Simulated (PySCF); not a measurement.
Gas-phase reaction: 2 WF5OH + O2 = 2 WO2F2 + 6 F + 2 H

Energies from PySCF, thermal terms from the rigid-rotor harmonic-oscillator model, ideal gas at 1 bar. † marks an energy on the PBE0/def2-TZVP geometry and frequencies; other levels use their own. CCSD(T) freezes the core. Open shells (unrestricted): O2 (multiplicity 3), F (multiplicity 2, electronic degeneracy 6), H (multiplicity 2); the rest are closed-shell singlets. Spin-orbit splitting is ignored; it lowers the true energy and changes the entropy of F. B3LYP is the form with VWN-RPA correlation. W: scalar-relativistic def2 core potential, no spin-orbit coupling. WF5OH, WO2F2: computed as isolated molecules; such fragments, hydroxides, amides, oligomers or adducts are transient or little studied in the gas. CCSD(T) isn't extrapolated to the basis-set limit. The harmonic model lacks anharmonicity and excited electronic states, which grow with temperature; levels with a mode under 35 cm⁻¹ are left out. Soft modes under 120 cm⁻¹ make the harmonic entropy rough for WF5OH. Warning, large T1 diagnostic: WF5OH, WO2F2 (CCSD(T)/def2-SVP†).

```csv
level,"ΔE electronic, kJ","ΔH°(298 K), kJ","ΔS°(298 K), J/K","ΔG°(2000 K), kJ"
B3LYP/def2-TZVP†,2394,2333,836,644
CCSD(T)/def2-SVP†,2230,2169,836,481
HF/def2-TZVP†,1610,1549,836,-139
M06-2X/def2-TZVP†,2395,2334,836,645
PBE/def2-SVP,2643,2584,818,932
PBE0/def2-TZVP,2385,2324,836,635
r2SCAN/def2-TZVP†,2496,2435,836,746
LDA/def2-TZVP†,3083,3022,836,1333
ωB97M-V/def2-TZVP†,2447,2386,836,697
ωB97X-V/def2-TZVP†,2451,2390,836,701
```
ΔH° is lowest at HF/def2-TZVP† and highest at LDA/def2-TZVP†. No reference value is set beside these.
